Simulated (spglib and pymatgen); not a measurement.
Space group I4/mmm (No. 139); a = b = 3.820 Å, c = 10.371 Å, α = β = γ = 90.00°

```tsv
atom	site	symmetry	x	y	z
Gd	2a	4/mmm	0.0000	0.0000	0.0000
B	4e	4mm	0.0000	0.0000	0.3555
Rh	4d	-4m2	0.0000	0.5000	0.2500
C	2b	4/mmm	0.0000	0.0000	0.5000
```

Q: Expand the sites to the full conventional cell.

A: 12 atoms, in fractional coordinates:

| atom | x | y | z |
|---|---|---|---|
| Gd | 0.0000 | 0.0000 | 0.0000 |
| Gd | 0.5000 | 0.5000 | 0.5000 |
| B | 0.0000 | 0.0000 | 0.3555 |
| B | 0.0000 | 0.0000 | 0.6445 |
| B | 0.5000 | 0.5000 | 0.1445 |
| B | 0.5000 | 0.5000 | 0.8555 |
| Rh | 0.0000 | 0.5000 | 0.2500 |
| Rh | 0.0000 | 0.5000 | 0.7500 |
| Rh | 0.5000 | 0.0000 | 0.2500 |
| Rh | 0.5000 | 0.0000 | 0.7500 |
| C | 0.0000 | 0.0000 | 0.5000 |
| C | 0.5000 | 0.5000 | 0.0000 |

Coordinates from mp-19756 of the Materials Project (computed, not measured). By spglib and pymatgen, symprec 0.01 Å.
